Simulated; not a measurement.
# How the conductance of Cu/C/Cu changes with thickness, part 4 of 6

Wanted: T(E), the conductance and its decay constant for Cu/C/Cu. Both electrodes are Cu fcc(001); the barrier is C diamond(001) (C and C faces). In the first transport cell, after relaxation, the nearest pair of electrode and barrier is Cu–C at 2.35 Å, at a slant, at the lower face and Cu–C at 2.35 Å, at a slant, at the upper one. All share a net of side 2.524 Å, which strains the lower electrode by -1.7 % and the barrier by +0.0 %, against typed lattice constants near PBE's. The first steps treat the bulk electrodes alone.

PBE DFT, plane waves, PAW files (the session's first sound run).

So far, transmission at the Fermi level (a spin, zone mean): step 4 (T(E) of the junction) 0.00221. Also channels of the lower lead: step 4 0.842.

### 5. Conductance, atomic planes in the barrier 7, gap between the electrodes 8.39 Å

Level of this step: PBE DFT, plane waves, PAW files; ballistic transmission by layer matching between semi-infinite leads.

System of this step: Cu/C/Cu. The cell holds 29 atoms: 22 Cu and 7 C. Cell: a = 2.524 Å, b = 2.524 Å, c = 59.564 Å, α = 90.0°, β = 90.0°, γ = 90.0°. Regions: left electrode, 11 atoms (11 Cu); barrier, 7 atoms (7 C); right electrode, 11 atoms (11 Cu). Vacuum lies along c.

The conductance needs T(E) within ten thermal energies of the Fermi level, on steps under 1.5 kT, and a finer mesh (32×32), since the current can rest on few wavevectors.

input.yaml

```yaml
crystal:
  lattice:
    - [2.524, 0.0, 0.0]
    - [0.0, 2.524, 0.0]
    - [0.0, 0.0, 59.5643668136]
  atoms:
    - { symbol: Cu, position: [0.0, 0.0, 0.1175199263] }
    - { symbol: Cu, position: [0.5, 0.5, 0.1486239542] }
    - { symbol: Cu, position: [0.0, 0.0, 0.179727982] }
    - { symbol: Cu, position: [0.5, 0.5, 0.2108320098] }
    - { symbol: Cu, position: [0.0, 0.0, 0.2419360377] }
    - { symbol: Cu, position: [0.5, 0.5, 0.2730400655] }
    - { symbol: Cu, position: [0.0, 0.0, 0.3041440934] }
    - { symbol: Cu, position: [0.5, 0.5, 0.3352481212] }
    - { symbol: Cu, position: [0.0, 0.0, 0.366352149] }
    - { symbol: Cu, position: [0.5, 0.5, 0.3974561769] }
    - { symbol: Cu, position: [0.0, 0.0, 0.4295726156] }
    - { symbol: C, position: [0.5, 0.5, 0.4552649285] }
    - { symbol: C, position: [0.0, 0.5, 0.4695932822] }
    - { symbol: C, position: [0.0, 0.0, 0.4850737484] }
    - { symbol: C, position: [0.5, 0.0, 0.49995541] }
    - { symbol: C, position: [0.5, 0.5, 0.5149219038] }
    - { symbol: C, position: [0.0, 0.5, 0.5304026123] }
    - { symbol: C, position: [0.0, 0.0, 0.544731245] }
    - { symbol: Cu, position: [0.5, 0.5, 0.5704257732] }
    - { symbol: Cu, position: [0.0, 0.0, 0.6025438231] }
    - { symbol: Cu, position: [0.5, 0.5, 0.633647851] }
    - { symbol: Cu, position: [0.0, 0.0, 0.6647518788] }
    - { symbol: Cu, position: [0.5, 0.5, 0.6958559066] }
    - { symbol: Cu, position: [0.0, 0.0, 0.7269599345] }
    - { symbol: Cu, position: [0.5, 0.5, 0.7580639623] }
    - { symbol: Cu, position: [0.0, 0.0, 0.7891679902] }
    - { symbol: Cu, position: [0.5, 0.5, 0.820272018] }
    - { symbol: Cu, position: [0.0, 0.0, 0.8513760458] }
    - { symbol: Cu, position: [0.5, 0.5, 0.8824800737] }
kpoints:
  mp_grid: { grid: [10, 10, 1] }
scf:
  occupations: { method: fermi_dirac, width: 0.1 }
  max_iter: 150
hamiltonian:
  xc: pbe
output:
  transmission:
    kmesh: [32, 32]
    e_range: [-0.26, 0.27]
    de: 0.0375
    leads: [[4, 5], [23, 24]]
```

Launch:

```
$ dft run input.yaml --threads 4 --pin off --max-ram 12288MiB --backend cpu --events-out ev --progress --plain --runs-dir out
```

Numbers of over 12 decimals in the logs are rounded to 6 here.

Output:

```text
[...]
Crystal: 29 atoms, lattice volume = 379.459 Å³
Basis set: ecut = 420 eV, 7367 PW (Γ)
Bands: 268, of which v1, the nominal top of the filled ones, is band 223 counted from 1 (222 counted from 0)
Symmetry: 4 space group operations
[...]
k-points: 36 of 100
[...]
SCF iter   1: F=—  HF=-147503.477511 eV  |F-HF|=—  |Δ(HF+E_count)|=         —  Δρ=1.14e-2  dr2=1.78e1  ethr=1.77e-3  ⟨swp⟩=6.0  Hψ=35062  notcnv=0  defer=664
[...]
SCF iter  11: F=-147503.305145 eV  HF=-147503.305145 eV  |F-HF|=3.35e-8  |Δ(HF+E_count)|=   2.97e-8  Δρ=2.88e-6  dr2=4.90e-8  ethr=2.24e-11  ⟨swp⟩=11.4  Hψ=40466  notcnv=0
SCF 1 converged in 11 iterations: F = -147503.305145 eV  dr2 = 4.90e-8
[...]
transmission: 1158 of 11560 steps passed
transmission: 2318 of 11560 steps passed
[...]
transmission: 11560 of 11560 steps passed
SCF converged after 11 iterations
Free energy (F): -147503.305145 eV
[...]
Internal energy: -147502.984334 eV  (E = F + TS)
E sigma→0 (E₀):  -147503.144739 eV
Entropy (-TS):   -0.320811 eV (-11.062 meV/atom)
Fermi energy:    11.990663 eV
[...]
--- Band table (eV; the first three rows and the last of 36) ---
  k-point 0: bands = [... 219 lower, 10.4744, 10.4747, 10.5329, 10.5329, 10.5341, 10.5342, 10.5590, 10.5590, ... 41 higher]
  k-point 1: bands = [... 219 lower, 10.4684, 10.4686, 10.4868, 10.4885, 10.5506, 10.5507, 10.6174, 10.9694, ... 41 higher]
  k-point 2: bands = [... 219 lower, 10.4412, 10.4414, 10.5185, 10.5185, 10.5774, 10.9510, 11.1200, 11.6912, ... 41 higher]
  k-point 35: bands = [... 219 lower, 14.4178, 14.4752, 14.4886, 15.0744, 15.1381, 15.2354, 15.2634, 15.8706, ... 41 higher]
--- Transmission ---
  basis      : 57 plane waves across, 40 finite elements along
  points     : 289, standing for a mesh of 32 x 32
  filling    : by the input's occupations and mesh, since the crystals that have channels conduct as metals do. If one of these is a semiconductor, that mesh has misplaced its level
[...]
filled         : 37.6 meV under the level at which it is neutral
    channels       : 8.916016e-1 a spin
    conductance    : 1.0812e15 S/m² at 300 K; may be off by some 0.0 % by where its bands' edges are placed, 2.6 % from the k-mesh, 0.5 % from the distance to neutral
    slowest decay  : 0.1204 /Å at (0.3125, 0.4688)
[...]
filled         : 37.8 meV under the level at which it is neutral
    channels       : 8.916016e-1 a spin
[...]
slowest decay  : 0.1207 /Å at (0.3125, 0.4688)
  junction   : crystal 0 to crystal 1, 16.04 to 43.07 Å
    transmission   : 2.236881e-2 a spin
    conductance    : 2.7818e13 S/m² at 300 K (3.6618e13 on every other point, 2.7655e13 on every other energy)
    error estimate : 0.6 % from the energy spacing and 0.0 % from band edges of the leads and from resonances (wavevectors taken as independent; lower de), 30.6 % from the k-mesh, 7.2 % from the steps of its leads' Hamiltonians or their offsets (lay more layers), 7.6 % from the distance to neutral
    resistance     : 3.5024e-2 Ω µm² beyond half of each lead's own
```

Wall time 3.7 min (4 threads of Intel Xeon Platinum 8375C at 2.90GHz (Ice Lake), shared host); peak memory 3.8 GiB; 14 min of CPU time.

Numbers from this step:

```yaml
free_energy: -147503.3051 eV
fermi_energy: 11.99 eV
transmission_at_the_fermi_level_a_spin_zone_mean: 0.02237
channels_of_the_lower_lead: 0.8916
channels_of_the_upper_lead: 0.8916
ballistic_conductance_of_the_lower_lead: 1.08e15 S/m²
ballistic_conductance_of_the_upper_lead: 1.08e15 S/m²
junction_conductance: 2.78e13 S/m²
error_estimates_by_source_in_the_log_s_order: 0.6, 0, 30.6, 7.2, 7.6 %
resistance_area_product_beyond_the_leads: 0.03502 Ω um²
```

One spin. Table of transmission, zone mean by energy, zero at the Fermi level:

```tsv
energy (eV)	transmission, zone mean
-0.260	0.0320
-0.223	0.0285
-0.185	0.0292
-0.147	0.0288
-0.110	0.0298
-0.072	0.0284
-0.035	0.0246
0.003	0.0224
0.040	0.0201
0.077	0.0190
0.115	0.0199
0.152	0.0224
0.190	0.0232
0.228	0.0230
0.265	0.0214
```

One spin. The open channels, zone mean, lower lead = upper lead by energy, zero at the Fermi level:

```tsv
energy (eV)	open channels, zone mean, lower lead = upper lead
-0.260	0.876
-0.223	0.876
-0.185	0.880
-0.147	0.884
-0.110	0.876
-0.072	0.868
-0.035	0.884
0.003	0.892
0.040	0.892
0.077	0.899
0.115	0.907
0.152	0.907
0.190	0.915
0.228	0.915
0.265	0.907
```

Transmission over k1 and k2. At 0.0025 eV from the Fermi level; zeros and values more than six decades under the largest are shown at that floor.

log10 of the mean of each cell; the least values stand at a floor. Values, 12 rows by 16 columns:
```
-6.0 -4.4 -3.7 -2.9 -2.9 -3.5 -2.8 -2.5 -2.4 -2.6 -3.2 -3.2 -2.9 -3.0 -4.2 -6.0
-6.0 -3.1 -1.5 -0.9 -2.0 -2.0 -1.7 -1.6 -1.6 -1.7 -1.8 -2.2 -1.8 -0.9 -2.2 -4.3
-5.0 -2.6 -1.5 -0.6 -1.2 -1.9 -1.9 -1.4 -1.4 -1.6 -2.1 -1.5 -1.0 -0.7 -1.9 -3.7
-4.0 -3.0 -2.3 -1.5 -2.0 -2.1 -1.5 -1.2 -1.2 -1.3 -1.7 -2.3 -1.7 -1.7 -2.7 -3.5
-3.9 -2.5 -1.6 -2.1 -1.5 -1.5 -2.0 -2.1 -2.0 -2.1 -1.7 -1.4 -1.8 -1.7 -1.9 -3.4
-5.4 -2.2 -1.6 -1.8 -1.1 -1.4 -2.5 -1.5 -1.4 -1.9 -1.8 -1.1 -1.3 -1.8 -1.7 -3.0
-4.6 -2.2 -1.6 -1.9 -1.2 -1.4 -2.4 -1.7 -1.6 -2.1 -1.8 -1.2 -1.4 -1.8 -1.7 -3.1
-3.8 -2.9 -1.8 -2.0 -1.9 -1.7 -1.7 -1.7 -1.7 -1.7 -1.7 -1.7 -2.1 -1.7 -2.2 -3.6
-4.4 -2.7 -2.3 -1.3 -1.5 -2.4 -1.5 -1.2 -1.1 -1.3 -1.9 -2.0 -1.3 -1.6 -2.3 -3.4
-5.0 -2.7 -1.3 -0.5 -1.3 -1.8 -1.9 -1.7 -1.7 -1.8 -1.9 -1.6 -1.0 -0.6 -1.9 -4.3
-6.0 -3.8 -2.1 -1.6 -2.3 -2.5 -1.9 -1.7 -1.7 -1.8 -2.1 -2.7 -2.3 -1.6 -2.8 -4.5
-6.0 -6.0 -4.5 -4.6 -3.6 -3.8 -3.7 -3.3 -3.3 -3.5 -3.8 -3.7 -3.9 -4.7 -4.8 -6.0
```
Columns: k1 (b1) from -0.5 to 0.469; rows upwards: k2 (b2) from -0.5 to 0.469.

G = 2.8e13 S/m² (1/G = 0.0359 Ω µm²). The largest error estimate is 31 %, from the mesh across the current. In the worse lead the potential repeats within 7.6 meV, which the program lets pass, though it still puts 7.2 % of error on the junction's conductance through them. By hand, Landauer's formula with T at one energy: G = (e²/h) ΣT / A = 3.874e-5 S × 0.0447 / 6.371 Å² = 2.7e13 S/m², with T summed over both spins. The printed value averages T over the Fermi window and is 1.0 times this.

### 6. Conductance, 33 atoms

System of this step: Cu/C/Cu. The cell holds 33 atoms: 22 Cu and 11 C. Its edges and angles: a = 2.524 Å, b = 2.524 Å, c = 63.135 Å, α = 90.0°, β = 90.0°, γ = 90.0°. Regions: left electrode, 11 atoms (11 Cu); barrier, 11 atoms (11 C); right electrode, 11 atoms (11 Cu). Vacuum lies along c.

Barrier layers are added or taken out in the middle, and the relaxed faces stay.

input.yaml

```yaml
crystal:
  lattice:
    - [2.524, 0.0, 0.0]
    - [0.0, 2.524, 0.0]
    - [0.0, 0.0, 63.1353989131]
  atoms:
    - { symbol: Cu, position: [0.0, 0.0, 0.1108728244] }
    - { symbol: Cu, position: [0.5, 0.5, 0.1402175622] }
    - { symbol: Cu, position: [0.0, 0.0, 0.1695622999] }
    - { symbol: Cu, position: [0.5, 0.5, 0.1989070377] }
    - { symbol: Cu, position: [0.0, 0.0, 0.2282517754] }
    - { symbol: Cu, position: [0.5, 0.5, 0.2575965132] }
    - { symbol: Cu, position: [0.0, 0.0, 0.2869412509] }
    - { symbol: Cu, position: [0.5, 0.5, 0.3162859887] }
    - { symbol: Cu, position: [0.0, 0.0, 0.3456307264] }
    - { symbol: Cu, position: [0.5, 0.5, 0.3749754641] }
    - { symbol: Cu, position: [0.0, 0.0, 0.4052753493] }
    - { symbol: C, position: [0.5, 0.5, 0.4295144668] }
    - { symbol: C, position: [0.0, 0.5, 0.4430323875] }
    - { symbol: C, position: [0.0, 0.0, 0.4576372555] }
    - { symbol: C, position: [0.5, 0.0, 0.4716771881] }
    - { symbol: C, position: [0.5, 0.5, 0.4858574675] }
    - { symbol: C, position: [0.0, 0.5, 0.4999978251] }
    - { symbol: C, position: [0.0, 0.0, 0.5141382115] }
    - { symbol: C, position: [0.5, 0.0, 0.5283185828] }
    - { symbol: C, position: [0.5, 0.5, 0.5423586427] }
    - { symbol: C, position: [0.0, 0.5, 0.5569637393] }
    - { symbol: C, position: [0.0, 0.0, 0.5704819232] }
    - { symbol: Cu, position: [0.5, 0.5, 0.5947231306] }
    - { symbol: Cu, position: [0.0, 0.0, 0.6250245359] }
    - { symbol: Cu, position: [0.5, 0.5, 0.6543692736] }
    - { symbol: Cu, position: [0.0, 0.0, 0.6837140113] }
    - { symbol: Cu, position: [0.5, 0.5, 0.7130587491] }
    - { symbol: Cu, position: [0.0, 0.0, 0.7424034868] }
    - { symbol: Cu, position: [0.5, 0.5, 0.7717482246] }
    - { symbol: Cu, position: [0.0, 0.0, 0.8010929623] }
    - { symbol: Cu, position: [0.5, 0.5, 0.8304377001] }
    - { symbol: Cu, position: [0.0, 0.0, 0.8597824378] }
    - { symbol: Cu, position: [0.5, 0.5, 0.8891271756] }
kpoints:
  mp_grid: { grid: [10, 10, 1] }
scf:
  occupations: { method: fermi_dirac, width: 0.1 }
  max_iter: 150
hamiltonian:
  xc: pbe
output:
  transmission:
    kmesh: [32, 32]
    e_range: [-0.26, 0.27]
    de: 0.0375
    leads: [[4, 5], [27, 28]]
```

Output:

```text
[...]
Crystal: 33 atoms, lattice volume = 402.209 Å³
Basis set: ecut = 420 eV, 7835 PW (Γ)
Bands: 278, of which v1, the nominal top of the filled ones, is band 231 counted from 1 (230 counted from 0)
Symmetry: 8 space group operations
[...]
k-points: 21 of 100
[...]
SCF iter   1: F=—  HF=-148506.702967 eV  |F-HF|=—  |Δ(HF+E_count)|=         —  Δρ=1.11e-2  dr2=1.92e1  ethr=1.77e-3  ⟨swp⟩=6.0  Hψ=21263  notcnv=0  defer=259
[...]
SCF iter  11: F=-148506.537076 eV  HF=-148506.537076 eV  |F-HF|=2.31e-8  |Δ(HF+E_count)|=   2.24e-8  Δρ=2.55e-6  dr2=4.47e-8  ethr=2.16e-11  ⟨swp⟩=12.0  Hψ=25224  notcnv=0
SCF 1 converged in 11 iterations: F = -148506.537076 eV  dr2 = 4.47e-8
[...]
transmission: 1274 of 12716 steps passed
transmission: 2546 of 12716 steps passed
[...]
transmission: 12716 of 12716 steps passed
SCF converged after 11 iterations
Free energy (F): -148506.537076 eV
[...]
Internal energy: -148506.216275 eV  (E = F + TS)
E sigma→0 (E₀):  -148506.376675 eV
Entropy (-TS):   -0.320802 eV (-9.721 meV/atom)
Fermi energy:    12.108244 eV
[...]
--- Band table (eV; the first three rows and the last of 21) ---
  k-point 0: bands = [... 227 lower, 10.6324, 10.6324, 10.6507, 10.6507, 10.6594, 10.6594, 10.6766, 10.6766, ... 43 higher]
  k-point 1: bands = [... 227 lower, 10.5898, 10.6046, 10.6178, 10.6568, 10.6682, 10.6683, 10.7368, 11.1139, ... 43 higher]
  k-point 2: bands = [... 227 lower, 10.5589, 10.5591, 10.6361, 10.6361, 10.7068, 11.0803, 11.2431, 11.8198, ... 43 higher]
  k-point 20: bands = [... 227 lower, 14.5255, 14.5964, 14.6005, 15.2085, 15.2341, 15.3581, 15.3695, 15.9926, ... 43 higher]
--- Transmission ---
  basis      : 57 plane waves across, 44 finite elements along
  points     : 289, standing for a mesh of 32 x 32
[...]
filled         : 37.6 meV under the level at which it is neutral
    channels       : 8.916016e-1 a spin
[...]
slowest decay  : 0.1204 /Å at (0.3125, 0.4688)
[...]
filled         : 37.8 meV under the level at which it is neutral
    channels       : 8.916016e-1 a spin
[...]
slowest decay  : 0.1208 /Å at (0.3125, 0.4688)
  junction   : crystal 0 to crystal 1, 16.04 to 46.64 Å
    transmission   : 2.339240e-3 a spin
[...]
resistance     : 3.0682e-1 Ω µm² beyond half of each lead's own
```

Elapsed: 2.9 min, on 4 threads; peak memory 3.3 GiB.

This step gave:

| Quantity | Value |
| --- | --- |
| free energy | -148506.5371 eV |
| Fermi energy | 12.11 eV |
| transmission at the Fermi level (a spin, zone mean) | 0.002339 |
| junction conductance | 3.25e12 S/m² |
| error estimates by source, in the log's order | 5, 0, 106.3, 16.7, 15.2 % |
| resistance-area product beyond the leads | 0.3068 Ω um² |

One spin. Transmission, zone mean against energy, zero at the Fermi level:

```tsv
energy (eV)	transmission, zone mean
-0.260	0.00220
-0.223	0.00214
-0.185	0.00203
-0.147	0.00208
-0.110	0.00290
-0.072	0.00377
-0.035	0.00367
0.003	0.00234
0.040	0.00354
0.077	0.00170
0.115	0.00196
0.152	0.00289
0.190	0.00446
0.228	0.00447
0.265	0.00394
```

One spin. Open channels, zone mean, lower lead = upper lead against energy, zero at the Fermi level:

```tsv
energy (eV)	open channels, zone mean, lower lead = upper lead
-0.260	0.876
-0.223	0.876
-0.185	0.880
-0.147	0.884
-0.110	0.876
-0.072	0.868
-0.035	0.884
0.003	0.892
0.040	0.892
0.077	0.899
0.115	0.907
0.152	0.907
0.190	0.915
0.228	0.915
0.265	0.907
```

Transmission over k1 and k2. At 0.0025 eV from the Fermi level; zeros and values more than six decades under the largest are shown at that floor.

log10 of the mean of each cell; the least values stand at a floor. Values, 12 rows by 16 columns:
```
-6.6 -6.6 -4.6 -3.9 -4.8 -4.8 -4.6 -4.0 -3.9 -4.2 -5.2 -4.6 -3.9 -4.7 -5.1 -6.6
-6.6 -4.4 -3.7 -1.7 -3.6 -3.8 -3.8 -3.3 -3.1 -3.5 -3.9 -4.0 -2.3 -1.8 -3.9 -5.5
-6.0 -3.7 -3.2 -1.3 -3.2 -3.4 -2.8 -2.5 -2.4 -2.6 -3.2 -3.6 -1.9 -1.4 -3.8 -4.3
-6.2 -4.4 -4.0 -3.7 -3.1 -3.0 -3.2 -2.7 -2.6 -3.0 -3.2 -3.0 -3.6 -3.6 -4.3 -5.1
-6.0 -4.3 -3.9 -2.9 -3.0 -3.1 -2.4 -2.4 -2.4 -2.4 -2.6 -3.3 -2.8 -3.4 -3.9 -5.1
-6.3 -3.7 -3.7 -2.3 -3.0 -2.4 -2.4 -3.0 -2.6 -2.9 -2.3 -3.0 -2.4 -2.7 -3.5 -4.3
-6.4 -3.8 -3.8 -2.5 -3.0 -2.6 -2.3 -2.9 -2.9 -2.6 -2.3 -3.2 -2.5 -2.9 -3.6 -4.5
-6.0 -4.7 -3.9 -3.3 -3.0 -3.3 -2.6 -2.3 -2.3 -2.4 -3.0 -3.1 -3.0 -3.6 -4.2 -5.3
-5.9 -4.5 -3.9 -3.1 -3.3 -3.0 -3.1 -2.9 -2.9 -3.0 -3.0 -3.1 -3.4 -3.2 -4.3 -5.2
-6.4 -3.7 -3.2 -1.1 -3.1 -3.6 -3.0 -2.5 -2.4 -2.7 -3.5 -3.8 -1.8 -1.2 -3.7 -4.3
-6.6 -4.7 -3.9 -3.4 -4.2 -4.3 -4.0 -3.6 -3.6 -3.8 -4.2 -4.2 -3.4 -4.0 -4.1 -6.1
-6.6 -6.6 -5.8 -4.5 -5.6 -5.4 -5.5 -4.7 -4.6 -5.0 -5.7 -5.3 -4.5 -5.5 -6.6 -6.6
```
Columns: k1 (b1) from -0.5 to 0.469; rows upwards: k2 (b2) from -0.5 to 0.469.

G = 3.2e12 S/m² (1/G = 0.308 Ω µm²), 0.12 times the step before of this kind. The largest error estimate is 106 %, from the mesh across the current. In the worse lead the potential repeats within 7.6 meV, which the program lets pass, though it still puts 17 % of error on the junction's conductance through them.

### 7. Conductance on a fine mesh, atomic planes in the barrier 13, gap between the electrodes 13.75 Å

System of this step: Cu/C/Cu. The cell holds 35 atoms: 22 Cu and 13 C. Cell: a = 2.524 Å, b = 2.524 Å, c = 64.921 Å, α = 90.0°, β = 90.0°, γ = 90.0°. Regions: left electrode, 11 atoms (11 Cu); barrier, 13 atoms (13 C); right electrode, 11 atoms (11 Cu). Vacuum lies along c.

Barrier layers are added or taken out in the middle, and the relaxed faces stay.

input.yaml

```yaml
crystal:
  lattice:
    - [2.524, 0.0, 0.0]
    - [0.0, 2.524, 0.0]
    - [0.0, 0.0, 64.9209149629]
  atoms:
    - { symbol: Cu, position: [0.0, 0.0, 0.1078234958] }
    - { symbol: Cu, position: [0.5, 0.5, 0.1363611669] }
    - { symbol: Cu, position: [0.0, 0.0, 0.1648988381] }
    - { symbol: Cu, position: [0.5, 0.5, 0.1934365093] }
    - { symbol: Cu, position: [0.0, 0.0, 0.2219741805] }
    - { symbol: Cu, position: [0.5, 0.5, 0.2505118516] }
    - { symbol: Cu, position: [0.0, 0.0, 0.2790495228] }
    - { symbol: Cu, position: [0.5, 0.5, 0.307587194] }
    - { symbol: Cu, position: [0.0, 0.0, 0.3361248652] }
    - { symbol: Cu, position: [0.5, 0.5, 0.3646625363] }
    - { symbol: Cu, position: [0.0, 0.0, 0.3941290856] }
    - { symbol: C, position: [0.5, 0.5, 0.417701556] }
    - { symbol: C, position: [0.0, 0.5, 0.4308476942] }
    - { symbol: C, position: [0.0, 0.0, 0.4450508853] }
    - { symbol: C, position: [0.5, 0.0, 0.4587046786] }
    - { symbol: C, position: [0.5, 0.5, 0.4724949586] }
    - { symbol: C, position: [0.0, 0.5, 0.4862464147] }
    - { symbol: C, position: [0.0, 0.0, 0.4999978989] }
    - { symbol: C, position: [0.5, 0.0, 0.5137493551] }
    - { symbol: C, position: [0.5, 0.5, 0.5275008392] }
    - { symbol: C, position: [0.0, 0.5, 0.5412912086] }
    - { symbol: C, position: [0.0, 0.0, 0.5549451256] }
    - { symbol: C, position: [0.5, 0.0, 0.5691485391] }
    - { symbol: C, position: [0.5, 0.5, 0.5822949332] }
    - { symbol: Cu, position: [0.0, 0.0, 0.6058694361] }
    - { symbol: Cu, position: [0.5, 0.5, 0.6353374637] }
    - { symbol: Cu, position: [0.0, 0.0, 0.6638751348] }
    - { symbol: Cu, position: [0.5, 0.5, 0.692412806] }
    - { symbol: Cu, position: [0.0, 0.0, 0.7209504772] }
    - { symbol: Cu, position: [0.5, 0.5, 0.7494881484] }
    - { symbol: Cu, position: [0.0, 0.0, 0.7780258195] }
    - { symbol: Cu, position: [0.5, 0.5, 0.8065634907] }
    - { symbol: Cu, position: [0.0, 0.0, 0.8351011619] }
    - { symbol: Cu, position: [0.5, 0.5, 0.8636388331] }
    - { symbol: Cu, position: [0.0, 0.0, 0.8921765042] }
kpoints:
  mp_grid: { grid: [10, 10, 1] }
scf:
  occupations: { method: fermi_dirac, width: 0.1 }
  max_iter: 150
hamiltonian:
  xc: pbe
output:
  transmission:
    kmesh: [32, 32]
    e_range: [-0.26, 0.27]
    de: 0.0375
    leads: [[4, 5], [29, 30]]
```

Output:

```text
[...]
Crystal: 35 atoms, lattice volume = 413.584 Å³
Basis set: ecut = 420 eV, 8049 PW (Γ)
Bands: 282, of which v1, the nominal top of the filled ones, is band 235 counted from 1 (234 counted from 0)
Symmetry: 8 space group operations
[...]
k-points: 21 of 100
[...]
channels       : 8.916016e-1 a spin
[...]
slowest decay  : 0.1204 /Å at (0.3125, 0.4688)
[...]
filled         : 37.8 meV under the level at which it is neutral
    channels       : 8.916016e-1 a spin
[...]
slowest decay  : 0.1208 /Å at (0.3125, 0.4688)
  junction   : crystal 0 to crystal 1, 16.04 to 48.43 Å
    transmission   : 3.877311e-4 a spin
[...]
resistance     : 1.8321e0 Ω µm² beyond half of each lead's own
[key lines of the parts left out:]
SCF converged after 11 iterations
Free energy (F): -149008.152599 eV
Fermi energy:    12.162565 eV
```

Elapsed: 3.1 min, on 4 threads; peak memory 3.4 GiB.

G = 5.5e11 S/m² (1/G = 1.83 Ω µm²), 0.17 times the step before of this kind. The largest error estimate is 90 %, from the mesh across the current. In the worse lead the potential repeats within 7.6 meV, which the program lets pass, though it still puts 15 % of error on the junction's conductance through them.

[end of part 4 of 6]

[Logs are printed without paths, hosts, clocks, repeated set-up lines and the standing remarks that a program may print on its own settings, such as how far it seeks lower states.]

[Hosts, paths, dates, database ids (printed as entryN), source tags and the programs' standing remarks are cut or masked in the printed files.]
